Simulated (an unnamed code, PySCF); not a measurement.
Caution: the highest occupied level lies above zero, so the state may not be bound. This triplet lies within 0.05 eV of the relaxed singlet at the level B3LYP/aug-cc-pVTZ // PBE0-D3(BJ)/def2-TZVPD (unnamed code).

Cartesian coordinates (Å):
```xyz
5

B     -0.8176    -0.0204    -0.0095
Al     1.1371    -0.6891    -0.0096
F      2.4927     0.3515     0.0381
H     -1.0752     1.1646     0.0256
H     -1.7370    -0.8065    -0.0445
```
Charge -1, spin multiplicity 3.

Q: Give the total energy and highest occupied spin orbital at the level PBE0-D3(BJ)/def2-TZVPD run with PySCF.

A: 
```json
{
  "total_energy": "-368.1780 Ha",
  "highest_occupied_spin_orbital": "0.02 eV"
}
```
